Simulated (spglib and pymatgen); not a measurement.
**TcRh in P-6m2**

Space group P-6m2 (No. 187); a = b = 2.7221 Å, c = 4.3311 Å, α = β = 90.00°, γ = 120.00°

```tsv
atom	site	symmetry	x	y	z
Tc	1e	-6m2	0.6667	0.3333	0.0000
Rh	1b	-6m2	0.0000	0.0000	0.5000
```

In a 2×2×2 supercell of the conventional cell, repeated periodically, the Tc atom at (0.6667, 0.3333, 0.0000) of the first cell is replaced by Sc; no atom relaxes.

Q: Give the symmetry of the changed crystal and its independent sites.

A: Hexagonal, point group -6m2 (order 12, from 12), Pearson symbol hP16. (No energy is implied.) Sites in one of the equivalent settings:

Space group P-6m2 (No. 187); a = b = 5.444 Å, c = 8.662 Å, α = β = 90.00°, γ = 120.00°

```
atom  site  symmetry       x       y       z
----  ----  --------  ------  ------  ------
Sc      1a      -6m2  0.0000  0.0000  0.0000
Tc      1b      -6m2  0.0000  0.0000  0.5000
Tc      3j       mm2  0.0000  0.5000  0.0000
Tc      3k       mm2  0.5000  0.5000  0.5000
Rh      6n       .m.  0.1667  0.3333  0.2500
Rh      2i       3m.  0.6667  0.3333  0.2500
```

The structure is the DFT-relaxed one (GGA, GGA+U or r2SCAN) of Materials Project entry mp-1217422. (spglib and pymatgen; tolerance 0.01 Å.)
